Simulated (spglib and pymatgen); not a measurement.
**HoCuGe: one structure**

```
CELL_PARAMETERS angstrom
      4.22005     0.00000     0.00000
     -2.11003     3.65467     0.00000
      0.00000     0.00000     7.15251
ATOMIC_POSITIONS crystal
  Ho 0.00000 0.00000 0.25005
  Ho 0.00000 0.00000 0.75005
  Cu 0.33333 0.66667 0.03661
  Cu 0.66667 0.33333 0.53661
  Ge 0.66667 0.33333 0.97405
  Ge 0.33333 0.66667 0.47405
```

### Question
Give the reciprocal lattice vectors (with 2π) and the volume of the Brillouin zone.

### Answer
rows in 1/Å:
```
1.4889  0.8596  0.0000
0.0000  1.7192  0.0000
0.0000  0.0000  0.8785
```

Zone volume 2.249 Å⁻³.

### Question
Reduce the Γ-centred 6×6×4 Monkhorst–Pack mesh by symmetry and time reversal: how many points are left?

### Answer
21 of 144.

Coordinates from mp-9389 of the Materials Project (computed, not measured). Worked out with spglib and pymatgen to 0.01 Å.
